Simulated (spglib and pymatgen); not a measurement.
Space group Immm (No. 71); a = 4.548 Å, b = 5.195 Å, c = 12.297 Å, α = 90.00°, β = 90.00°, γ = 90.00°

| atom | site | symmetry | x | y | z |
|---|---|---|---|---|---|
| Cs | 2c | mmm | 0.0000 | 0.0000 | 0.5000 |
| Li | 4i | mm2 | 0.0000 | 0.0000 | 0.1923 |
| Cl | 4j | mm2 | 0.0000 | 0.5000 | 0.2301 |
| Cl | 2a | mmm | 0.0000 | 0.0000 | 0.0000 |

Task: Which lines does a powder of this crystal give with Cu Kα radiation (λ = 1.54184 Å)?

Result: Simulated powder pattern, Cu Kα, λ = 1.54184 Å (kinematic, ideal powder, no thermal factors, no anomalous dispersion; the 30 strongest lines at most, above 1 %, up to 2θ = 90°):

```tsv
2θ (°)	d (Å)	I/Imax (%)	hkl
14.41	6.149	19	(002)
18.54	4.785	29	(011)
20.82	4.266	14	(101)
26.04	3.422	14	(110)
27.72	3.218	6.4	(013)
29.05	3.074	28	(004)
29.33	3.045	17	(103)
29.88	2.990	100	(112)
34.53	2.597	20	(020)
37.59	2.393	4.0	(022)
39.40	2.287	9.7	(114)
39.63	2.274	13	(200)
40.58	2.223	6.4	(015)
40.67	2.219	5.6	(121)
44.09	2.054	6.5	(211)
45.73	1.984	14	(024)
45.92	1.976	9.6	(123)
49.88	1.828	11	(204)
52.01	1.758	18	(116)
53.56	1.711	10	(220)
56.12	1.639	3.6	(107)
58.02	1.590	4.4	(215)
59.02	1.565	13	(132)
62.08	1.495	11	(224)
65.96	1.416	8.9	(312)
67.59	1.386	4.1	(127)
74.74	1.270	6.1	(136)
81.03	1.187	5.0	(316)
83.54	1.157	3.7	(1 1 10)
86.85	1.122	4.4	(332)
```

Structure: Materials Project mp-569117, relaxed with DFT. Analysis: spglib and pymatgen, 0.01 Å.
